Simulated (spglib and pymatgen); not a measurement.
# CaB4O7: a form to analyse

This cell was written in a non-standard basis with a shifted origin.

```xyz
24
Lattice="-10.5621 0.0000 -4.1833 -10.5621 0.0000 0.0000 10.5621 4.3581 0.0000" Properties=species:S:1:pos:R:3 pbc="T T T"
B     -0.7592     3.5511    -3.1893
B    -11.3069     0.7464    -1.0977
B     -6.0402     0.7464    -1.0977
B     -2.1205     2.9044    -1.1884
B     -7.4016     1.3931    -3.2801
B     -4.6645     2.9044    -1.1884
B     -9.9456     1.3931    -3.2801
B     -6.0259     3.5511    -3.1893
Ca   -13.9546     0.8408    -3.2257
Ca     1.8885     3.4567    -1.1341
O     -6.2953     0.5679    -2.5993
O      0.4783     1.1776    -0.5238
O     -1.0143     3.7296    -0.5076
O     -4.8463     1.5041    -0.8687
O     -1.9823     3.1199    -2.6155
O      4.7913     3.7296    -0.5076
O     -7.2198     2.7934    -2.9603
O     -4.8028     3.1199    -2.6155
O     -3.3925     3.3861    -0.7299
O     -8.6736     0.9114    -2.8215
O     -7.2633     1.1776    -0.5238
O    -10.1273     2.7934    -2.9603
O     -1.9388     1.5041    -0.8687
O    -11.0518     0.5679    -2.5993
```

### Question
Reduce this cell to its standard setting and name the space group.

### Answer
Orthorhombic, point group mm2, Pearson symbol oP24; the primitive cell holds 24 atoms. Sites, in one of the equivalent choices of origin:

Space group Pmn2₁ (No. 31); a = 10.562 Å, b = 4.358 Å, c = 4.183 Å, α = β = γ = 90.00°

| atom | site | symmetry | x | y | z |
|---|---|---|---|---|---|
| Ca | 2a | m.. | 0.0000 | 0.1999 | 0.1043 |
| B | 4b | 1 | 0.2507 | 0.1782 | 0.6130 |
| B | 4b | 1 | 0.3796 | 0.3266 | 0.0913 |
| O | 4b | 1 | 0.1376 | 0.3521 | 0.6677 |
| O | 4b | 1 | 0.1335 | 0.7228 | 0.2502 |
| O | 2a | m.. | 0.5000 | 0.2161 | 0.2009 |
| O | 4b | 1 | 0.2748 | 0.1373 | 0.2540 |

Coordinates from mp-11000 of the Materials Project (computed, not measured). (spglib and pymatgen; tolerance 0.01 Å.)
